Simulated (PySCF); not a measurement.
Gas-phase reaction: SnHCl + 2 I2 → SnI4 + HCl

Method: PySCF energies plus ideal-gas RRHO corrections (1 bar). † marks an energy on the PBE0/def2-TZVP geometry and frequencies; other levels use their own. CCSD(T) freezes the core. All species are closed-shell singlets. B3LYP is the form with VWN-RPA correlation. I, Sn: scalar-relativistic def2 core potential, no spin-orbit coupling. SnHCl: computed as isolated molecules; such fragments, hydroxides, amides, oligomers or adducts are transient or little studied in the gas. CCSD(T) isn't extrapolated to the basis-set limit. The harmonic model lacks anharmonicity and excited electronic states, which grow with temperature; levels with a mode under 35 cm⁻¹ are left out. Soft modes under 120 cm⁻¹ make the harmonic entropy rough for SnI4.

ΔH° and ΔS° at 298 K: B3LYP/def2-TZVP† -303 kJ, -159 J/K; CCSD(T)/def2-SVP† -383 kJ, -159 J/K; PBE/def2-SVP -337 kJ, -158 J/K.

Question: With the heat capacities included, give log10 K (1 bar) at 500, 800, 1200, 1600, 2000 K from B3LYP/def2-TZVP†, CCSD(T)/def2-SVP†, PBE/def2-SVP.

Answer: 
| T (K) | B3LYP/def2-TZVP† | CCSD(T)/def2-SVP† | PBE/def2-SVP |
|---|---|---|---|
| 500 | 23.4 | 31.8 | 27.0 |
| 800 | 11.7 | 17.0 | 14.0 |
| 1200 | 5.3 | 8.8 | 6.9 |
| 1600 | 2.1 | 4.8 | 3.3 |
| 2000 | 0.3 | 2.4 | 1.2 |
